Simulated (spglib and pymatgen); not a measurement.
Simulated powder pattern, Co Kα, λ = 1.79026 Å (kinematic, ideal powder, no thermal factors, no anomalous dispersion; the 14 strongest lines at most, above 1 %, up to 2θ = 90°):

```tsv
2θ (°)	I/Imax (%)
18.25	5.1
28.09	4.6
36.88	9.4
36.98	5.3
41.83	8.1
41.95	10
52.58	100
52.66	47
53.64	51
53.86	98
70.33	4.6
70.52	8.4
78.49	29
78.74	15
```

To which candidate does the pattern belong?
A. Zr3Ge, P4₂/n, origin choice 1 (No. 86), a = b = 11.1084 Å, c = 5.4723 Å, α = β = γ = 90.00°
B. GeS2, Pc (No. 7), a = 6.9654 Å, b = 22.8661 Å, c = 6.9639 Å, α = γ = 90.00°, β = 118.82°
C. Ni7Ge4, Imm2 (No. 44), a = 3.9680 Å, b = 10.0019 Å, c = 6.8372 Å, α = β = γ = 90.00°
D. Ta3Ge, P4₂/n, origin choice 1 (No. 86), a = b = 10.2621 Å, c = 5.2536 Å, α = β = γ = 90.00°

C, Ni7Ge4, Imm2 (No. 44), a = 3.9680 Å, b = 10.0019 Å, c = 6.8372 Å, α = β = γ = 90.00°

Other candidates: GeS2, DFT-relaxed, Materials Project mp-1197287; Zr3Ge, DFT-relaxed, Materials Project mp-1203324; Ta3Ge, DFT-relaxed, Materials Project mp-639805.

Coordinates from mp-1219825 of the Materials Project (computed, not measured). By spglib and pymatgen, symprec 0.01 Å.
